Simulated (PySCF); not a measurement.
BH3OSe, SMILES OB[SeH]. The structure is a stationary point at PBE0-D3(BJ)/def2-TZVP. One conformer was computed; it need not be the lowest.

TDA-LC-ωPBE/def2-SVPD run with PySCF puts the lowest singlet excitations at 5.93, 6.63, 6.93, 7.13, 7.72, 7.89 eV.

What are the lowest excitation roots from ADC(2)/aug-cc-pVDZ in PySCF 2.14.0? (Estimate from the structure and the level; the computed values follow.)

5.73, 6.29, 6.71, 6.98, 7.12, 7.43 eV. S1 differs by -0.20 eV (second minus first; roots are paired by order, and the bases may differ).
